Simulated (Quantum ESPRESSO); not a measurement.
## Sr in BaS: quadrupolar couplings

Host, cell and atoms relaxed with PBE and no dispersion term (field gradients by the PAW reconstruction of the field gradient on a scalar-relativistic PBE ground state (a modified build of Quantum ESPRESSO, JTH datasets), 20 Ha, k-mesh 4×4×4 through Γ):

| site | site symmetry | Vzz (a.u.) | η_Q | ∣C_Q∣ (MHz) |
|---|---|---|---|---|
| Ba (atoms 1, 3, 5, 7) | m-3m | 0 | – | 0 (¹³⁷Ba) |
| S (atoms 2, 4, 6, 8) | m-3m | 0 | – | 0 (³³S) |

Its cell: a = b = c = 6.4489 Å, α = β = γ = 90.00°.

Changed cell (atom 1 is the new one; 20 Ha, k-mesh 4×4×4 through Γ):

```xyz
8
Lattice="6.3639 0.0000 0.0000 0.0000 6.3639 0.0000 0.0000 0.0000 6.3639" Properties=species:S:1:pos:R:3 pbc="T T T"
Sr     0.0000     0.0000     0.0000
S      3.1820     0.0000     0.0000
Ba     0.0000     3.1820     3.1820
S      3.1820     3.1820     3.1820
Ba     3.1820     0.0000     3.1820
S      0.0000     0.0000     3.1820
Ba     3.1820     3.1820     0.0000
S      0.0000     3.1820     0.0000
```
The cell was made here from a computed Materials Project entry: one of 4 Ba replaced by Sr, cell and atoms relaxed (PBE without dispersion, pw.x of Quantum ESPRESSO, symmetry kept). The parent is BaS in Fm-3m; whether this form has been observed was not checked. The swapped cell is a model, not a known phase. Stability against distortions was not tested.

Quadrupole moments taken as inputs (sizes, barn, from the tables of PySCF and pymatgen): ¹³⁷Ba 0.245, ³³S 0.0678, ⁸⁷Sr 0.305.

Convention: |Vzz| is the largest principal value, η_Q = (Vxx − Vyy)/Vzz, |C_Q| = |eQVzz/h|. Cores are frozen. Against all-electron runs on small test molecules, this scheme's |Vzz| missed by −3 % on S.

Task: What do the sites of the changed cell show?

Result: 
```tsv
site	distance to atom 1 (Å)	Vzz (a.u.)	η_Q	∣C_Q∣ (MHz)
Sr (atom 1)	–	0	–	0
S1 (atoms 2, 6, 8)	3.18	0.272	0.00	4.33
Ba (atoms 3, 5, 7)	4.50	under 0.02	–	under 1.2
S2 (atom 4)	5.51	0	–	0
```
The swap repeats in every cell, so this is an ordered compound and not a dilute impurity.
